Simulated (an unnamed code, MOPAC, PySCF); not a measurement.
Reaction (SMILES): C1=CCC1 + 5 [H][H] (H2) → 4 C (CH4)

Wanted: energy of full hydrogenation (enthalpy at 298 K), in kcal/mol. Conventions: 6-311+G** with 5d; non-relativistic; spin-orbit terms left out; frozen cores in correlated levels; 6-31G* and kin with 6d, 5d where marked; no dispersion term unless named. CBS marks a two-point X^-3 extrapolation of the correlation energy; Hartree-Fock from the larger set. [CCSD(T)-MP2]/basis is that difference in the basis named. Ab initio and DFT rows: single points at B3LYP-D3(BJ) geometries (unnamed code), with unscaled harmonic terms from B3LYP/6-31G* at its own minima. Semi-empirical rows: MOPAC heats of formation at their own minima for 298 K.

Measured values: Active Thermochemical Tables 1.112 (ions: stationary electron), as tabulated in the package chemicals; they hold spin-orbit and core effects, anharmonicity. 

Value to compare with, the measured value: -108.8 kcal/mol.

```csv
level,program,energy of full hydrogenation (enthalpy at 298 K) (kcal/mol),error
PM3,MOPAC,-22.8,86.0
PM6,MOPAC,45.7,154.5
MNDO,MOPAC,-82.4,26.4
HF/3-21G,unnamed code,-142.0,-33.2
PBE/3-21G,unnamed code,-119.9,-11.1
BP86/6-31G* (5d),PySCF,-109.1,-0.3
B3LYP/6-31G,unnamed code,-123.1,-14.3
B3LYP/6-31G*,unnamed code,-116.5,-7.7
B3LYP/def2-SVP,unnamed code,-115.4,-6.6
M06-2X/6-31G* (5d),PySCF,-114.0,-5.2
MP2/6-31G*,unnamed code,-102.0,6.8
MP2/6-311+G**,unnamed code,-105.3,3.5
B3PW91/6-31G* (5d),PySCF,-116.6,-7.8
PBE0/def2-TZVPD,unnamed code,-114.9,-6.1
M06-2X/def2-TZVPD,PySCF,-107.1,1.7
B2PLYP-D3(BJ)/def2-TZVPD,unnamed code + dftd3,-109.9,-1.1
"RI-MP2/CBS(cc-pVTZ,cc-pVQZ)+[CCSD(T)-MP2]/cc-pVTZ",unnamed code,-109.2,-0.4
```

Among the 13 habitual levels, PM6 lies farthest from the measured value (154.5 kcal/mol) and BP86/6-31G* (5d) nearest (-0.3); 5 of 13 lie above it, and their mean absolute error is 28.0 kcal/mol, the median 7.8. One case shows no general order.

The levels are drawn from those run, B3LYP/6-31G* more often than the rest, none by its result; runs whose electronic state is in doubt are left out.
